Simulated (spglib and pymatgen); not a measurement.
```cif
data_As8Zr4
_chemical_formula_sum 'Zr4 As8'
_space_group_name_H-M_alt 'Pnma'
_space_group_IT_number 62
_space_group_name_Hall '-P 2ac 2n'
_cell_length_a 6.83543
_cell_length_b 3.70903
_cell_length_c 9.09211
_cell_angle_alpha 90.000
_cell_angle_beta 90.000
_cell_angle_gamma 90.000
loop_
_atom_site_label
_atom_site_type_symbol
_atom_site_symmetry_multiplicity
_atom_site_Wyckoff_symbol
_atom_site_fract_x
_atom_site_fract_y
_atom_site_fract_z
_atom_site_occupancy
Zr1 Zr 4 c 0.27446 0.25000 0.33844 1
As1 As 4 c 0.38230 0.25000 0.04237 1
As2 As 4 c 0.08377 0.75000 0.14821 1
```

Question: Do the factor-group analysis of the Γ-point phonons.

Answer: Point group mmm, 12 atoms in the primitive cell, 36 modes. Γ = 6Ag + 3B1g + 6B2g + 3B3g + 3Au + 6B1u + 3B2u + 6B3u. Acoustic: B1u + B2u + B3u. IR active: 5B1u + 2B2u + 5B3u. Raman active: 6Ag + 3B1g + 6B2g + 3B3g. Silent: 3Au. (Labels as in phonopy's character tables, standard setting.)

The structure is the DFT-relaxed one (GGA, GGA+U or r2SCAN) of Materials Project entry mp-27606. (spglib and pymatgen; tolerance 0.01 Å.)
